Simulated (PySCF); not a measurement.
Gas-phase reaction: 3 Si(NH2)4 → trisilylamine + 3 N2 + 5 NH3

Method: PySCF energies plus ideal-gas RRHO corrections (1 bar). † marks an energy on the PBE0/def2-TZVP geometry and frequencies; other levels use their own. CCSD(T) freezes the core. All species are closed-shell singlets. B3LYP is the form with VWN-RPA correlation. Si(NH2)4: computed as isolated molecules; such fragments, hydroxides, amides, oligomers or adducts are transient or little studied in the gas. CCSD(T) isn't extrapolated to the basis-set limit. The harmonic model lacks anharmonicity and excited electronic states, which grow with temperature; levels with a mode under 35 cm⁻¹ are left out. Internal rotation in Si(NH2)4, trisilylamine is treated as a harmonic vibration of one conformer, which makes the entropy rough.

```csv
level,"ΔE electronic, kJ","ΔH°(298 K), kJ","ΔS°(298 K), J/K","ΔG°(1800 K), kJ"
B3LYP/def2-TZVP†,832,731,895,-769
BLYP/def2-TZVP†,729,629,895,-871
CCSD(T)/def2-SVP†,619,518,895,-982
HF/def2-TZVP†,705,604,895,-895
M06-2X/def2-TZVP†,981,880,895,-620
PBE/def2-SVP,829,733,891,-753
PBE0/def2-SVP†,908,807,895,-692
LDA/def2-TZVP†,1255,1154,895,-346
ωB97M-V/def2-TZVP†,930,829,895,-671
```
ΔH° is lowest at CCSD(T)/def2-SVP† and highest at LDA/def2-TZVP†. No reference value is set beside these.
